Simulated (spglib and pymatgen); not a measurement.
```cif
data_Ca2I8Pb2
_chemical_formula_sum 'Ca2 Pb2 I8'
_space_group_name_H-M_alt 'C2/m'
_space_group_IT_number 12
_space_group_name_Hall '-C 2y'
_cell_length_a 16.61400
_cell_length_b 4.56778
_cell_length_c 7.98423
_cell_angle_alpha 90.000
_cell_angle_beta 118.580
_cell_angle_gamma 90.000
loop_
_atom_site_label
_atom_site_type_symbol
_atom_site_symmetry_multiplicity
_atom_site_Wyckoff_symbol
_atom_site_fract_x
_atom_site_fract_y
_atom_site_fract_z
_atom_site_occupancy
Ca1 Ca 2 d 0.00000 0.50000 0.50000 1
Pb1 Pb 2 a 0.00000 0.00000 0.00000 1
I1 I 4 i 0.12490 0.50000 0.30127 1
I2 I 4 i 0.12201 0.00000 0.78109 1
```

Which lines does a powder of this crystal give with Cu Kα radiation (λ = 1.54184 Å)?

Simulated powder pattern, Cu Kα, λ = 1.54184 Å (kinematic, ideal powder, no thermal factors, no anomalous dispersion; the 30 strongest lines at most, above 1 %, up to 2θ = 90°):

```json
[
 {"2θ (°)": "12.13", "d (Å)": "7.295", "I/Imax (%)": "39", "hkl": "(200)"},
 {"2θ (°)": "12.63", "d (Å)": "7.011", "I/Imax (%)": "8.2", "hkl": "(001)"},
 {"2θ (°)": "12.65", "d (Å)": "6.997", "I/Imax (%)": "12", "hkl": "(-2 0 1)"},
 {"2θ (°)": "20.37", "d (Å)": "4.359", "I/Imax (%)": "9.7", "hkl": "(110)"},
 {"2θ (°)": "24.40", "d (Å)": "3.647", "I/Imax (%)": "8.1", "hkl": "(400)"},
 {"2θ (°)": "25.46", "d (Å)": "3.498", "I/Imax (%)": "50", "hkl": "(-4 0 2)"},
 {"2θ (°)": "25.56", "d (Å)": "3.485", "I/Imax (%)": "100", "hkl": "(111)"},
 {"2θ (°)": "25.58", "d (Å)": "3.482", "I/Imax (%)": "8.4", "hkl": "(-3 1 1)"},
 {"2θ (°)": "30.37", "d (Å)": "2.943", "I/Imax (%)": "6.1", "hkl": "(-3 1 2)"},
 {"2θ (°)": "33.23", "d (Å)": "2.696", "I/Imax (%)": "13", "hkl": "(202)"},
 {"2θ (°)": "33.32", "d (Å)": "2.689", "I/Imax (%)": "15", "hkl": "(-6 0 2)"},
 {"2θ (°)": "33.36", "d (Å)": "2.686", "I/Imax (%)": "28", "hkl": "(311)"},
 {"2θ (°)": "33.40", "d (Å)": "2.683", "I/Imax (%)": "25", "hkl": "(-5 1 1)"},
 {"2θ (°)": "39.18", "d (Å)": "2.300", "I/Imax (%)": "39", "hkl": "(-3 1 3)"},
 {"2θ (°)": "39.45", "d (Å)": "2.284", "I/Imax (%)": "19", "hkl": "(020)"},
 {"2θ (°)": "43.53", "d (Å)": "2.079", "I/Imax (%)": "12", "hkl": "(402)"},
 {"2θ (°)": "43.69", "d (Å)": "2.072", "I/Imax (%)": "25", "hkl": "(-7 1 1)"},
 {"2θ (°)": "47.18", "d (Å)": "1.927", "I/Imax (%)": "9.3", "hkl": "(-2 0 4)"},
 {"2θ (°)": "47.55", "d (Å)": "1.912", "I/Imax (%)": "18", "hkl": "(-4 2 2)"},
 {"2θ (°)": "50.01", "d (Å)": "1.824", "I/Imax (%)": "9.6", "hkl": "(800)"},
 {"2θ (°)": "52.51", "d (Å)": "1.743", "I/Imax (%)": "7.0", "hkl": "(222)"},
 {"2θ (°)": "52.57", "d (Å)": "1.741", "I/Imax (%)": "8.1", "hkl": "(-6 2 2)"},
 {"2θ (°)": "60.19", "d (Å)": "1.537", "I/Imax (%)": "9.3", "hkl": "(422)"},
 {"2θ (°)": "63.00", "d (Å)": "1.476", "I/Imax (%)": "7.4", "hkl": "(-7 1 5)"},
 {"2θ (°)": "63.14", "d (Å)": "1.473", "I/Imax (%)": "7.7", "hkl": "(-2 2 4)"},
 {"2θ (°)": "63.49", "d (Å)": "1.465", "I/Imax (%)": "7.7", "hkl": "(131)"},
 {"2θ (°)": "65.23", "d (Å)": "1.430", "I/Imax (%)": "8.4", "hkl": "(513)"},
 {"2θ (°)": "65.38", "d (Å)": "1.427", "I/Imax (%)": "8.5", "hkl": "(-11 1 3)"},
 {"2θ (°)": "65.50", "d (Å)": "1.425", "I/Imax (%)": "8.5", "hkl": "(820)"},
 {"2θ (°)": "71.37", "d (Å)": "1.322", "I/Imax (%)": "6.6", "hkl": "(-3 3 3)"}
]
```

Structure: Materials Project mp-753670, relaxed with DFT. (spglib and pymatgen; tolerance 0.01 Å.)
